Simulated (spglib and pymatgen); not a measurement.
MoI₂: a form to analyse

An unreduced description of a crystal follows.

```xyz
36
Lattice="16.5048 0.0000 0.0000 -8.2524 6.3906 12.7832 -8.2524 -6.3906 0.0000" Properties=species:S:1:pos:R:3 pbc="T T T"
I    -12.7815     0.4916    10.9580
I     -4.5291     1.5626    12.7233
I      7.6628     3.3368     8.1080
I      3.7233     1.5626     4.5664
I     -2.5577    -4.1654     1.0510
I      2.1686    -2.1682     5.4491
I     -7.2840    -2.1682     5.4491
I     -4.5291     0.4916     6.3318
I      5.6946    -0.1710     7.4426
I      3.7265     3.3368     8.1080
I     -7.2840     4.2224    11.8407
I      5.6946    -4.1654     3.4555
I     -0.5864     0.4916     6.3318
I     -0.5864     1.5626    12.7233
I     -8.8388     0.4916    10.9580
I     -4.5259     3.3368     9.1818
I      7.6628    -1.2826     1.7164
I     -2.5577    -0.1710     9.8471
I     -4.5259    -1.2826     2.7902
I     -0.5895    -1.2826     2.7902
I      2.1686     4.2224    11.8407
I      3.7264    -1.2826     1.7164
I     -0.5895     3.3368     9.1818
I      7.6660     1.5626     4.5664
Mo    -4.4396     4.2224    11.8407
Mo    -2.5577     5.0706    10.1579
Mo    -4.4396    -2.1682     5.4491
Mo    -2.5577    -0.4848     4.6026
Mo    -2.5577    -3.0164     3.7663
Mo    -0.6759     4.2224    11.8407
Mo    -2.5577     5.9058    12.6872
Mo     5.6946    -3.0164     0.7403
Mo    -2.5577     2.5390    10.9942
Mo    -2.5577    -1.3200     7.1319
Mo     5.6946     2.5390     6.2956
Mo    -0.6759    -2.1682     5.4491
```

### Question
Reduce this cell to its standard setting and name the space group.

### Answer
Orthorhombic, point group mmm, Pearson symbol oS72; the primitive cell holds 36 atoms. Sites, in one of the equivalent choices of origin:

Space group Cmce (No. 64); a = 16.5048 Å, b = 12.7812 Å, c = 12.7832 Å, α = β = γ = 90.00°

```csv
atom,site,symmetry,x,y,z
Mo,8f,m..,0.0000,0.1317,0.0662
Mo,8f,m..,0.0000,0.4336,0.3684
Mo,8d,2..,0.1140,0.0000,0.0000
I,16g,1,0.3806,0.2919,0.0690
I,16g,1,0.1193,0.0693,0.2080
I,8f,m..,0.0000,0.3437,0.1560
I,8d,2..,0.2864,0.0000,0.0000
```

Coordinates from mp-1198690 of the Materials Project (computed, not measured). Worked out with spglib and pymatgen to 0.01 Å.
